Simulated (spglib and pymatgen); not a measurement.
```cif
data_Co4Nd4O12
_chemical_formula_sum 'Nd4 Co4 O12'
_space_group_name_H-M_alt 'Pnma'
_space_group_IT_number 62
_space_group_name_Hall '-P 2ac 2n'
_cell_length_a 5.36020
_cell_length_b 7.57320
_cell_length_c 5.35442
_cell_angle_alpha 90.000
_cell_angle_beta 90.000
_cell_angle_gamma 90.000
loop_
_atom_site_label
_atom_site_type_symbol
_atom_site_symmetry_multiplicity
_atom_site_Wyckoff_symbol
_atom_site_fract_x
_atom_site_fract_y
_atom_site_fract_z
_atom_site_occupancy
Nd1 Nd 4 c 0.03835 0.25000 0.50764 1
Co1 Co 4 a 0.00000 0.00000 0.00000 1
O1 O 8 d 0.21581 0.53815 0.28489 1
O2 O 4 c 0.48980 0.25000 0.42935 1
```

### Question
Which lines does a powder of this crystal give with Mo Kα radiation (λ = 0.71073 Å)?

### Answer
Simulated powder pattern, Mo Kα, λ = 0.71073 Å (kinematic, ideal powder, no thermal factors, no anomalous dispersion; the 30 strongest lines at most, above 1 %, up to 2θ = 45°):

```csv
2θ (°),d (Å),I/Imax (%),hkl
10.77,3.788,16,(101)+(020)
12.04,3.388,4.7,(111)
15.24,2.680,18,(200)
15.25,2.678,100,(121)+(002)
16.17,2.527,3.8,(210)
18.70,2.188,7.8,(220)
18.71,2.186,9.3,(022)
21.63,1.894,22,(202)
21.64,1.893,13,(040)
22.30,1.838,6.1,(212)+(230)
24.23,1.694,4.6,(141)+(103)
24.81,1.654,6.0,(311)
26.56,1.547,13,(321)
26.57,1.546,8.7,(240)
26.58,1.546,29,(123)+(042)
29.26,1.407,3.3,(331)
30.78,1.339,13,(242)
30.79,1.339,3.6,(004)
32.71,1.262,2.7,(143)+(024)
34.51,1.198,5.2,(323)
34.53,1.197,11,(161)+(204)
34.94,1.184,3.8,(412)+(430)
36.27,1.142,2.7,(224)+(062)
36.68,1.129,3.7,(333)+(351)
37.95,1.093,3.3,(044)
38.33,1.083,2.5,(432)
39.91,1.041,2.6,(511)
41.10,1.012,2.9,(361)
41.12,1.012,13,(125)+(163)
44.44,0.940,2.4,(414)+(452)
```

Structure: Materials Project mp-22599, relaxed with DFT. Analysis: spglib and pymatgen, 0.01 Å.
